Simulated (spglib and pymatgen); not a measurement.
Space group P-6 (No. 174); a = b = 9.8321 Å, c = 4.0018 Å, α = β = 90.00°, γ = 120.00°

```json
[
 {"atom": "Ce", "site": "1a", "symmetry": "-6..", "x": "0.0000", "y": "0.0000", "z": "0.0000"},
 {"atom": "Ce", "site": "1f", "symmetry": "-6..", "x": "0.6667", "y": "0.3333", "z": "0.5000"},
 {"atom": "Mn", "site": "3k", "symmetry": "m..", "x": "0.1154", "y": "0.5429", "z": "0.5000"},
 {"atom": "Cu", "site": "3j", "symmetry": "m..", "x": "0.3811", "y": "0.0879", "z": "0.0000"},
 {"atom": "Cu", "site": "3j", "symmetry": "m..", "x": "0.2130", "y": "0.3850", "z": "0.0000"},
 {"atom": "Cu", "site": "3k", "symmetry": "m..", "x": "0.2895", "y": "0.2451", "z": "0.5000"},
 {"atom": "As", "site": "3j", "symmetry": "m..", "x": "0.6284", "y": "0.0846", "z": "0.0000"},
 {"atom": "As", "site": "3k", "symmetry": "m..", "x": "0.0370", "y": "0.2503", "z": "0.5000"},
 {"atom": "As", "site": "1c", "symmetry": "-6..", "x": "0.3333", "y": "0.6667", "z": "0.0000"}
]
```

Q: Expand the sites to the full conventional cell.

A: 21 atoms, in fractional coordinates:

```csv
atom,x,y,z
Ce,0.0000,0.0000,0.0000
Ce,0.6667,0.3333,0.5000
Mn,0.1154,0.5429,0.5000
Mn,0.4275,0.8846,0.5000
Mn,0.4571,0.5725,0.5000
Cu,0.3811,0.0879,0.0000
Cu,0.7068,0.6189,0.0000
Cu,0.9121,0.2932,0.0000
Cu,0.1720,0.7870,0.0000
Cu,0.2130,0.3850,0.0000
Cu,0.6150,0.8280,0.0000
Cu,0.2895,0.2451,0.5000
Cu,0.7549,0.0444,0.5000
Cu,0.9556,0.7105,0.5000
As,0.4562,0.3716,0.0000
As,0.6284,0.0846,0.0000
As,0.9154,0.5438,0.0000
As,0.0370,0.2503,0.5000
As,0.2133,0.9630,0.5000
As,0.7497,0.7867,0.5000
As,0.3333,0.6667,0.0000
```

Coordinates from mp-1191913 of the Materials Project (computed, not measured). Worked out with spglib and pymatgen to 0.01 Å.
